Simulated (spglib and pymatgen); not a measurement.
Simulated powder pattern, Fe Kα, λ = 1.93735 Å (kinematic, ideal powder, no thermal factors, no anomalous dispersion; the 14 strongest lines at most, above 1 %, up to 2θ = 90°):

```
2θ (°)  I/Imax (%)
------  ----------
45.63          100
50.97           16
54.29           27
77.68           21
80.36          9.3
```

Which structure gives this pattern?
(A) Ti5Si4, P4₁2₁2 (No. 92), a = b = 6.6890 Å, c = 12.1576 Å, α = β = γ = 90.00°
(B) TiNi, Pmma (No. 51), a = 4.0860 Å, b = 2.8562 Å, c = 4.5868 Å, α = β = γ = 90.00°
(C) Ti4H5, P-42m (No. 111), a = b = 4.2464 Å, c = 4.5023 Å, α = β = γ = 90.00°
(D) Ti3Si, P4₂/n, origin choice 1 (No. 86), a = b = 10.1294 Å, c = 5.0678 Å, α = β = γ = 90.00°

C, Ti4H5, P-42m (No. 111), a = b = 4.2464 Å, c = 4.5023 Å, α = β = γ = 90.00°

Other candidates: TiNi, DFT-relaxed, Materials Project mp-603347; Ti5Si4, DFT-relaxed, Materials Project mp-505527; Ti3Si, DFT-relaxed, Materials Project mp-980420.

Coordinates from mp-1095024 of the Materials Project (computed, not measured). Analysis: spglib and pymatgen, 0.01 Å.
